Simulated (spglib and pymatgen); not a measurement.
**Fe2Ni(PO4)2: a form to analyse**

Space group P2₁/c (No. 14); a = 6.107 Å, b = 4.772 Å, c = 10.526 Å, α = γ = 90.00°, β = 90.28°

```tsv
atom	site	symmetry	x	y	z
Fe	4e	1	0.2369	0.0216	0.2822
Ni	2b	-1	0.5000	0.5000	0.5000
P	4e	1	0.2635	0.5744	0.0979
O	4e	1	0.5280	0.2283	0.3415
O	4e	1	0.0717	0.6818	0.1801
O	4e	1	0.7424	0.3071	0.0394
O	4e	1	0.2815	0.2526	0.1025
```

Q: List the strongest reflections for Cu Kα radiation (λ = 1.54184 Å).

A: Simulated powder pattern, Cu Kα, λ = 1.54184 Å (kinematic, ideal powder, no thermal factors, no anomalous dispersion; the 30 strongest lines at most, above 1 %, up to 2θ = 90°):

```csv
2θ (°),d (Å),I/Imax (%),hkl
14.50,6.107,48,(100)
22.35,3.977,59,(102)
25.17,3.538,100,(111)
29.25,3.054,26,(200)
31.65,2.827,65,(013)
34.01,2.636,12,(202)
34.92,2.569,75,(-1 1 3)
35.03,2.561,15,(113)
35.91,2.501,44,(-2 1 1)
35.98,2.496,28,(211)
37.27,2.412,14,(104)
37.70,2.386,8.9,(020)
38.70,2.327,10,(021)
39.09,2.304,12,(014)
44.21,2.049,13,(-1 2 2)
49.40,1.845,20,(-3 1 1)
49.70,1.835,18,(115)
51.57,1.772,24,(-2 2 2)
51.68,1.769,27,(222)
51.72,1.768,14,(024)
54.06,1.696,20,(124)
54.34,1.688,16,(-1 0 6)
55.75,1.649,23,(313)
57.06,1.614,13,(-3 0 4)
60.65,1.527,16,(400)
60.76,1.524,9.2,(-2 0 6)
60.83,1.523,10,(131)
65.03,1.434,12,(017)
66.28,1.410,9.7,(-1 3 3)
71.11,1.326,8.7,(306)
```

Coordinates from mp-17631 of the Materials Project (computed, not measured). Analysis: spglib and pymatgen, 0.01 Å.
